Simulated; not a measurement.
**Worked example: self-consistent single point of Sr2CrInO6 (Fm-3m, 10 atoms in the cell) in the unnamed code**

Method: PBEsol, default PAW files made with PBE (plane waves; the unnamed code).

Input as run:

Input for the unnamed code:
```yaml
crystal:
  lattice:
    - [0.00000000, 4.02402000, 4.02402000]
    - [4.02402000, 0.00000000, 4.02402000]
    - [4.02402000, 4.02402000, 0.00000000]
  atoms:
    - { symbol: Sr, position: [0.25000000, 0.25000000, 0.25000000] }
    - { symbol: Sr, position: [0.75000000, 0.75000000, 0.75000000] }
    - { symbol: Cr, position: [0.00000000, 0.00000000, 0.00000000], spin: 3.0 }
    - { symbol: In, position: [0.50000000, 0.50000000, 0.50000000] }
    - { symbol: O, position: [0.76477000, 0.23523000, 0.23523000] }
    - { symbol: O, position: [0.23523000, 0.76477000, 0.76477000] }
    - { symbol: O, position: [0.23523000, 0.76477000, 0.23523000] }
    - { symbol: O, position: [0.76477000, 0.23523000, 0.76477000] }
    - { symbol: O, position: [0.23523000, 0.23523000, 0.76477000] }
    - { symbol: O, position: [0.76477000, 0.76477000, 0.23523000] }
kpoints:
  mp_grid: { grid: [5, 5, 5] }
hamiltonian:
  xc: pbesol
  pseudopotentials: { kind: paw }
magnetization:
  spin_polarized: true
scf:
  occupations: { method: cold, width: 0.272 }
output:
  forces: true
  eigenvalues: true
  stress: true
```

Output, abridged:

```
WARN basis.ecutwfc = 420 eV, the default
WARN dft: RAYON_NUM_THREADS=1 ignored (pool sized by the plan → 1); use --threads N
Pseudopotentials: kind: paw
Pseudopotential: Sr, paw, valence charge 10
Pseudopotential: Cr, paw, valence charge 14
Pseudopotential: In, paw, valence charge 13
Pseudopotential: O, paw, valence charge 6
Crystal: 10 atoms, lattice volume = 130.320 Å³
Basis set: ecut = 420 eV, 2637 PW (Γ), exchange–correlation on 80×80×80 points (8 copies of the dense FFT grid, shifted against one another)
Bands: 53, of which v1, the nominal top of the filled ones, is band 42 counted from 1 (41 counted from 0)
Symmetry: 48 space group operations
Space group: Fm-3m (ITA 225), of the structure as read, at distance tolerance 5.1e-5 Å
Magnetic group: BNS 225.116 (UNI 1618), of the structure as read, at distance tolerance 5.1e-5 Å
k-points: 10 of 125
PAW frozen core: Sr, regenerated for the run's functional, and the local potential with it
PAW frozen core: Cr, regenerated for the run's functional, and the local potential with it
PAW frozen core: In, regenerated for the run's functional, and the local potential with it
PAW frozen core: O, regenerated for the run's functional, and the local potential with it
Initial density: superposition of atomic densities (chi_scale 0.1, normalization cell, long waves kept (reshape's long-wave potential 0.00 eV rms))
Starting moments: Σ|m| = 3 μB on 1 of 10 sites
Initial wavefunctions: pseudopotential atomic-orbital guess
Eigensolver: davidson
Functional: x = pbesol(κ = 0.804, μ = 0.12345679012345678), c = pbesol(β = 0.046)
SCF iter   1: F=—  HF=-19233.809421 eV  |F-HF|=—  |Δ(HF+E_count)|=         —  Δρ=7.84e-2 (↑7.84e-2 ↓2.85e-2)  dr2=1.25e1  dr2_m=1.73e0  M=1.000 μB ∫|m|=1.514 μB  β_m=0.30  ethr=3.10e-3  ⟨swp⟩=9.3  Hψ=4790  notcnv=0
Mixer restart at iter 1: flushing history
all-band conjugate gradients solve this SCF's bands
preconditioner: auto → Kerker (q_TF=auto, 2.531 Å⁻¹)
spin=Collinear: Kerker preconditioning applied to the charge; magnetization (m = ρ↑ − ρ↓) channel mixes plain (no charge-response kernel on spin).
SCF iter   2: F=—  HF=-19232.649839 eV  |F-HF|=—  |Δ(HF+E_count)|=    1.16e0  Δρ=4.92e-2 (↑4.92e-2 ↓2.43e-2)  dr2=4.91e0  dr2_m=9.56e-1  M=1.000 μB ∫|m|=1.300 μB  β_m=0.53  ethr=3.10e-3  ⟨swp⟩=2.7  Hψ=2242  notcnv=0  defer=64
   [... lines left out ...]
SCF iter  12: F=—  HF=-19231.018483 eV  |F-HF|=—  |Δ(HF+E_count)|=   5.88e-5  S|Δr|=    0.00e0  Δρ=1.24e-4 (↑1.24e-4 ↓2.89e-5)  dr2=2.99e-5  dr2_m=4.07e-6  M=0.999 μB ∫|m|=1.276 μB  β_m=0.67  ethr=9.51e-9  ⟨swp⟩=2.9  Hψ=1931  notcnv=0  defer=54
SCF iter  13: F=—  HF=-19231.018482 eV  |F-HF|=—  |Δ(HF+E_count)|=   6.26e-7  S|Δr|=    0.00e0  Δρ=1.89e-5 (↑1.89e-5 ↓1.49e-5)  dr2=3.88e-7  dr2_m=2.56e-7  M=0.999 μB ∫|m|=1.278 μB  β_m=0.67  ethr=9.51e-9  ⟨swp⟩=2.0  Hψ=1809  notcnv=0  defer=54
SCF iter  14: F=—  HF=-19231.018482 eV  |F-HF|=—  |Δ(HF+E_count)|=   6.22e-8  S|Δr|=    0.00e0  Δρ=5.62e-6 (↑5.62e-6 ↓3.28e-6)  dr2=3.97e-8  dr2_m=1.68e-8  M=0.999 μB ∫|m|=1.279 μB  β_m=0.84  ethr=1.20e-10  ⟨swp⟩=13.8  Hψ=5015  notcnv=0
SCF iter  15: F=-19231.018482 eV  HF=-19231.018482 eV  |F-HF|=4.03e-9  |Δ(HF+E_count)|=   4.28e-9  S|Δr|=    0.00e0  Δρ=1.21e-6 (↑1.21e-6 ↓9.10e-7)  dr2=6.16e-9  dr2_m=2.41e-10  M=0.999 μB ∫|m|=1.279 μB  ethr=4.78e-11  ⟨swp⟩=3.0  Hψ=2616  notcnv=0
SCF 1 converged in 15 iterations: F = -19231.018482 eV  dr2 = 6.16e-9
Stability not checked (fill_not_monotonic)
SCF converged after 15 iterations
Magnetization: 0.9986 μB (41.9993 up, 41.0007 down)
Absolute magnetization: 1.2798 μB (∫|ρ↑−ρ↓|, with the PAW one-centre terms)
Spin contamination: 0.0406 ħ² per cell (⟨S²⟩ above its minimum at these occupations)
Per-site moments (μB) at R_I (Å): [(0.0034727428834933865, 1.1747561457320057), (0.0034727428834934702, 1.1747561457320057), (0.9126557395583759, 0.7809204352950001), (-0.0005475766317405981, 0.878987814705), (-0.019331149625313526, [...]
Free energy (F): -19231.018482 eV
Harris-Foulkes:  -19231.018482 eV  (|F-HF|=4.03e-9)
Internal energy: -19230.946358 eV  (E = F + TS)
E sigma→0 (E₀):  -19230.994441 eV
Entropy (-TS):   -0.072124 eV (-7.212 meV/atom)
Fermi energy:    9.633285 eV
--- Per-component energies (eV) ---
  E_band       = -385.639117
  E_kinetic    = 2116.186021
  E_local      = -6058.503633  (includes V_loc(G=0)·N_el)
  E_nonlocal   = 1143.302130
  E_hartree    = 2205.051614
  E_xc         = -1130.612186
  E_vxc        = -1159.441118  (∫ρ·V_xc dr)
  E_paw        = -11453.561670  (= ΣΔE_a)
  E_vpaw       = -837.300381  (= ΣTr[D̂ρ^β])
  E_aug_tail   = 0.014980  (compensation charges beyond the density's cutoff)
  E_ewald      = -6053.699939
  E_core_change = 0.876324  (= ΣΔE_core)
  E_smearing   = -0.072124  (= −TS)
  E_closure    = 0.000000  (closes the sum)
  Σ components = -19231.018482   (vs F -19231.018482, Δ=0.00e0)
--- Forces (eV/Å), atoms counted from 1 ---
  atom   1  Sr     0.00000000     0.00000000     0.00000000
  atom   2  Sr     0.00000000     0.00000000     0.00000000
  atom   3  Cr    -0.00000000     0.00000000    -0.00000000
  atom   4  In     0.00000000    -0.00000000     0.00000000
  atom   5  O     -0.52082045    -0.00000000    -0.00000000
  atom   6  O      0.52082045     0.00000000     0.00000000
  atom   7  O      0.00000000    -0.52082045     0.00000000
   [... lines left out ...]
--- Stress (GPa, compression-positive) ---
       -8.150237       0.000000      -0.000000
       -0.000000      -8.150237       0.000000
       -0.000000       0.000000      -8.150237
  P = ⅓ Tr σ = -8.1502 GPa (-81.502 kbar)
  The stress holds the Pulay correction. Without it, at fixed plane waves, as pw.x and ABINIT print it: P = -8.7935 GPa
--- Band table (eV; the first three rows and the last of 20) ---
  k-point 0 ↑: bands = ["-63.8751", "-35.2670", "-35.2670", "-35.2670", "-24.0118", "-23.9712", "-8.5931", "-7.6391", "-7.6391", "-7.3473", "-7.3473", "-7.3473", "-6.2114", "-6.2114", "-6.2114", "-6.0029", "-6.0029", "-6.0029", "-3.5398", "-3.5398", [...]
  k-point 1 ↑: bands = ["-63.8751", "-35.2670", "-35.2670", "-35.2670", "-24.0075", "-23.9748", "-8.5674", "-7.6624", "-7.6624", "-7.6197", "-7.3960", "-7.3960", "-6.1348", "-6.1348", "-5.9924", "-5.9818", "-5.9818", "-5.9090", "-3.5511", "-3.5429", [...]
  k-point 2 ↑: bands = ["-63.8751", "-35.2670", "-35.2670", "-35.2670", "-23.9968", "-23.9843", "-8.4529", "-8.0358", "-7.6992", "-7.6992", "-7.4642", "-7.4642", "-6.0122", "-6.0122", "-5.9573", "-5.9573", "-5.7530", "-5.7326", "-3.5718", "-3.5483", [...]
  k-point 9 ↓: bands = ["-62.6774", "-34.1024", "-34.1024", "-34.1024", "-23.9909", "-23.9843", "-8.5712", "-8.1829", "-7.6794", "-7.6263", "-7.5489", "-7.5184", "-5.9839", "-5.9567", "-5.8700", "-5.7739", "-5.7214", "-5.6692", "-3.5693", "-3.5605", [...]
```

The run converged in 15 iterations.

The starting cell comes from a database of computed structures (which also holds hypothetical and non-ambient phases and stackings), without a prior relaxation at this level. With one magnetic atom in the cell only a parallel order is possible. With a pressure of about -8 GPa the cell is away from its equilibrium volume at this level. The unnamed code's pressure includes its estimate of the finite-basis (Pulay) stress. Without the estimate this run gives -8.79 GPa.
